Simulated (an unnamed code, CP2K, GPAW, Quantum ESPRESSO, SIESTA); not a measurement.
## One structure in several programs: TiZn3 (P1, 4 atoms in the cell)

Self-consistent single point.

```yaml
crystal:
  lattice:
    - [3.88083, 0.00000, 0.00000]
    - [0.00000, 3.88083, 0.00000]
    - [0.00000, 0.00000, 3.88083]
  atoms:
    - { symbol: Ti, position: [0.99541, 0.00971, 0.00099] }
    - { symbol: Zn, position: [0.00248, 0.49822, 0.49547] }
    - { symbol: Zn, position: [0.51331, 0.00467, 0.50072] }
    - { symbol: Zn, position: [0.48880, 0.48740, 0.00281] }
```

Shared settings, as the unnamed code writes them: kpoints.mp_grid.grid = 5 5 5; scf.occupations.method = fermi_dirac; scf.occupations.width = 0.136 eV. Potentials and cutoffs stand in the table.

```csv
code,model,pressure (GPa),largest force (eV/Å),cutoff
GPAW,"LDA (Perdew-Wang 92), GPAW PAW datasets LDA (gpaw-data 1.0.1)",-6.02,0.521,850 eV
SIESTA,"LDA PW92, numerical atomic orbitals TZP, PseudoDojo LDA standard norm-conserving potentials (rewritten from UPF to PSML)",-9.67,0.576,grid 400 Ry
Quantum ESPRESSO,"LDA (PZ), GBRV 1.5 ultrasoft (LDA) pseudopotentials",-6.35,0.522,50 Ry
CP2K,"LDA (Pade form), GPW, DZVP-MOLOPT-PBE-GTH basis, GTH-PBE potentials (POTENTIAL_UZH)",-4.59,0.533,grid 600 Ry
unnamed code,"LDA (PW92), default PAW files made with PBE",-5.94,0.520,default
```

Size of the force on each atom (eV/Å): Sizes of forces hide their directions.

```json
[
 {"code": "GPAW", "Ti1": "0.521", "Zn2": "0.235", "Zn3": "0.283", "Zn4": "0.401"},
 {"code": "SIESTA", "Ti1": "0.560", "Zn2": "0.268", "Zn3": "0.453", "Zn4": "0.576"},
 {"code": "Quantum ESPRESSO", "Ti1": "0.522", "Zn2": "0.238", "Zn3": "0.286", "Zn4": "0.405"},
 {"code": "CP2K", "Ti1": "0.533", "Zn2": "0.242", "Zn3": "0.293", "Zn4": "0.417"},
 {"code": "unnamed code", "Ti1": "0.520", "Zn2": "0.236", "Zn3": "0.284", "Zn4": "0.402"}
]
```

On the unnamed code's run: spin polarisation is off.

The spread over the programs that give each value: pressure within 5.08 GPa; largest force within 0.056 eV/Å.

SIESTA and CP2K use small atom-centred bases, whose incompleteness enters pressures, forces and empty levels differently from a plane-wave cutoff. The unnamed code's pressure is given at a fixed set of plane waves, as the other plane-wave codes print theirs; with its correction for the finite basis it is -5.88 GPa. The same LDA comes in different parametrisations, which differ slightly. In the pressure, SIESTA (by 3.65) and CP2K (by 1.43) lie more than 1 GPa from the median of the plane-wave programs. In the force vectors, SIESTA (by 0.189) lies more than 0.08 eV/Å from the median of the plane-wave programs.

The starting cell comes from a database of computed structures (which also holds hypothetical and non-ambient phases and stackings), without a prior relaxation at this level. Its atoms were displaced at random from the sites of space group no. 221.

Keys are those of the unnamed code.
